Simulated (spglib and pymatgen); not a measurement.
## DyZnRh in Pnma

Space group Pnma (No. 62); a = 6.8920 Å, b = 3.9972 Å, c = 8.0653 Å, α = β = γ = 90.00°

```json
[
 {"atom": "Dy", "site": "4c", "symmetry": ".m.", "x": "0.0388", "y": "0.2500", "z": "0.3160"},
 {"atom": "Zn", "site": "4c", "symmetry": ".m.", "x": "0.1362", "y": "0.2500", "z": "0.9370"},
 {"atom": "Rh", "site": "4c", "symmetry": ".m.", "x": "0.2444", "y": "0.7500", "z": "0.1240"}
]
```

The cell is strained by -3 % along [010]; perpendicular directions and fractional coordinates are kept.

Task: Give the symmetry of the changed crystal and its independent sites.

Result: Orthorhombic, point group mmm (order 8, from 8), Pearson symbol oP12. Sites in one of the equivalent settings:

Space group Pnma (No. 62); a = 6.892 Å, b = 3.877 Å, c = 8.065 Å, α = 90.00°, β = 90.00°, γ = 90.00°

```tsv
atom	site	symmetry	x	y	z
Dy	4c	.m.	0.0388	0.2500	0.3160
Zn	4c	.m.	0.1362	0.2500	0.9370
Rh	4c	.m.	0.2444	0.7500	0.1240
```

The structure is the DFT-relaxed one (GGA, GGA+U or r2SCAN) of Materials Project entry mp-13379. By spglib and pymatgen, symprec 0.01 Å.
